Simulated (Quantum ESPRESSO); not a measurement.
```yaml
crystal:
  lattice:
    - [0.00000, 6.23034, 6.23034]
    - [6.23034, 0.00000, 6.23034]
    - [6.23034, 6.23034, 0.00000]
  atoms:
    - { symbol: Cs, position: [0.75000, 0.75000, 0.75000] }
    - { symbol: Cs, position: [0.25000, 0.25000, 0.25000] }
    - { symbol: Cs, position: [0.50000, 0.50000, 0.50000] }
    - { symbol: Sb, position: [0.00000, 0.00000, 0.00000] }
    - { symbol: Br, position: [0.77375, 0.22625, 0.22625] }
    - { symbol: Br, position: [0.22625, 0.77375, 0.77375] }
    - { symbol: Br, position: [0.22625, 0.77375, 0.22625] }
    - { symbol: Br, position: [0.77375, 0.22625, 0.77375] }
    - { symbol: Br, position: [0.22625, 0.22625, 0.77375] }
    - { symbol: Br, position: [0.77375, 0.77375, 0.22625] }
```
Geometry: a computed entry of the Materials Project; it was not checked against measured cells. It is Cs3SbBr6 in Fm-3m; whether this form has been observed was not checked. Stability against distortions was not tested.

A lattice sum over point charges, one formal value an element (Cs +1, Sb +3, Br -1), with no Sternheimer factor, costs far less than a self-consistent run. Taken along the main axis of each site's self-consistent tensor, it gives:

| site | V along that axis, point charges (a.u.) |
|---|---|
| Br (atoms 5, 6, 7, 8, 9, 10) | 0.034 |

Problem. How do the values of a PBE PAW density (pw.x of a modified build of Quantum ESPRESSO, JTH datasets) with the all-electron reconstruction of Petrilli and co-workers compare?

Solution. 
| site | Vzz, PAW (a.u.) | PAW over point charges |
|---|---|---|
| Br | 2.238 | 66 |
  Cores are frozen. Against all-electron runs on small test molecules, this scheme's |Vzz| missed by −5 % on Br.
